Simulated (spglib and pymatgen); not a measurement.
# Sn₃WO₆: a form to analyse

```cif
data_O48Sn24W8
_chemical_formula_sum 'Sn24 W8 O48'
_space_group_name_H-M_alt 'C2/c'
_space_group_IT_number 15
_space_group_name_Hall '-C 2yc'
_cell_length_a 13.21364
_cell_length_b 8.23353
_cell_length_c 14.18807
_cell_angle_alpha 90.000
_cell_angle_beta 112.771
_cell_angle_gamma 90.000
loop_
_atom_site_label
_atom_site_type_symbol
_atom_site_symmetry_multiplicity
_atom_site_Wyckoff_symbol
_atom_site_fract_x
_atom_site_fract_y
_atom_site_fract_z
_atom_site_occupancy
Sn1 Sn 8 f 0.16530 0.15500 0.38470 1
Sn2 Sn 8 f 0.07980 0.12460 0.61430 1
Sn3 Sn 8 f 0.34100 0.06500 0.12200 1
W1 W 8 f 0.07580 0.36860 0.08890 1
O1 O 8 f 0.18540 0.39040 0.03430 1
O2 O 8 f 0.16690 0.34110 0.22000 1
O3 O 8 f 0.04140 0.14430 0.04350 1
O4 O 8 f 0.21340 0.13790 0.55840 1
O5 O 8 f 0.04340 0.60080 0.07680 1
O6 O 8 f 0.06250 0.35730 0.38200 1
```

Task: With the formal charges Sn +2, W +6, O -2, give the electrostatic site potentials and the Ewald energy per formula unit.

Result: Ewald energy -378.37 eV per Sn3WO6 (-36507 kJ/mol). Potentials: Sn (8f at 0.165, 0.155, 0.385) -23.31 V, Sn (8f at 0.080, 0.125, 0.614) -21.30 V, Sn (8f at 0.341, 0.065, 0.122) -21.60 V, W (8f) -58.42 V, O (8f at 0.185, 0.390, 0.034) 24.24 V, O (8f at 0.167, 0.341, 0.220) 25.29 V, O (8f at 0.041, 0.144, 0.043) 22.94 V, O (8f at 0.213, 0.138, 0.558) 14.53 V, O (8f at 0.043, 0.601, 0.077) 27.82 V, O (8f at 0.062, 0.357, 0.382) 22.09 V (zero of potential: the cell average). This is the point-charge term alone, without repulsion, polarisation or covalency.

Coordinates from mp-556980 of the Materials Project (computed, not measured). By spglib and pymatgen, symprec 0.01 Å.
